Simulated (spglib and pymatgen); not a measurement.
The cell below is in an arbitrary setting: basis, origin, orientation and order of atoms are not standard.

```
CELL_PARAMETERS angstrom
     -6.14474     6.76749     0.00000
      0.45371    -6.76749     0.00000
     -2.32257    -2.65785     7.57079
ATOMIC_POSITIONS crystal
  Ca 0.31806 0.52864 0.71450
  Ca 0.33226 0.74184 0.03600
  Ca 0.62326 0.37624 0.63940
  Ca 0.17006 0.84254 0.43850
  Ca 0.63746 0.58944 0.96090
  Ca 0.78546 0.27554 0.23690
  Mn 0.08576 0.03594 0.12280
  Mn 0.86976 0.08214 0.55260
  Mn 0.66916 0.70424 0.27120
  Mn 0.28636 0.41384 0.40420
  Mn 0.07406 0.83354 0.80430
  Mn 0.88146 0.28454 0.87110
  N  0.03766 0.00234 0.62160
  N  0.74596 0.36174 0.94030
  N  0.36746 0.39244 0.21300
  N  0.20956 0.75634 0.73510
  N  0.91786 0.11574 0.05380
  N  0.16206 0.54094 0.34320
  N  0.70756 0.01914 0.75340
  N  0.79346 0.57714 0.33220
  N  0.24796 0.09894 0.92200
  N  0.58806 0.72564 0.46240
```

Problem. Determine the space group and list the independent atoms.

Solution. Triclinic, point group -1, Pearson symbol aP22; the primitive cell holds 22 atoms. Sites, in one of the equivalent choices of origin:

Space group P-1 (No. 2); a = 5.6910 Å, b = 6.7827 Å, c = 8.3532 Å, α = 107.39°, β = 106.14°, γ = 93.84°

```json
[
 {"atom": "Ca", "site": "2i", "symmetry": "1", "x": "0.1923", "y": "0.5912", "z": "0.3992"},
 {"atom": "Ca", "site": "2i", "symmetry": "1", "x": "0.3403", "y": "0.1293", "z": "0.1232"},
 {"atom": "Ca", "site": "2i", "symmetry": "1", "x": "0.3545", "y": "0.3283", "z": "0.8017"},
 {"atom": "Mn", "site": "2i", "symmetry": "1", "x": "0.0963", "y": "0.6782", "z": "0.0334"},
 {"atom": "Mn", "site": "2i", "symmetry": "1", "x": "0.3086", "y": "0.0462", "z": "0.4335"},
 {"atom": "Mn", "site": "2i", "symmetry": "1", "x": "0.8920", "y": "0.1311", "z": "0.2851"},
 {"atom": "N", "site": "2i", "symmetry": "1", "x": "0.0599", "y": "0.8834", "z": "0.2161"},
 {"atom": "N", "site": "2i", "symmetry": "1", "x": "0.1843", "y": "0.2976", "z": "0.4945"},
 {"atom": "N", "site": "2i", "symmetry": "1", "x": "0.2318", "y": "0.4655", "z": "0.1026"},
 {"atom": "N", "site": "2i", "symmetry": "1", "x": "0.6103", "y": "0.0563", "z": "0.3753"},
 {"atom": "N", "site": "2i", "symmetry": "1", "x": "0.7298", "y": "0.2303", "z": "0.0843"}
]
```

Coordinates from mp-1245445 of the Materials Project (computed, not measured). Analysis: spglib and pymatgen, 0.01 Å.
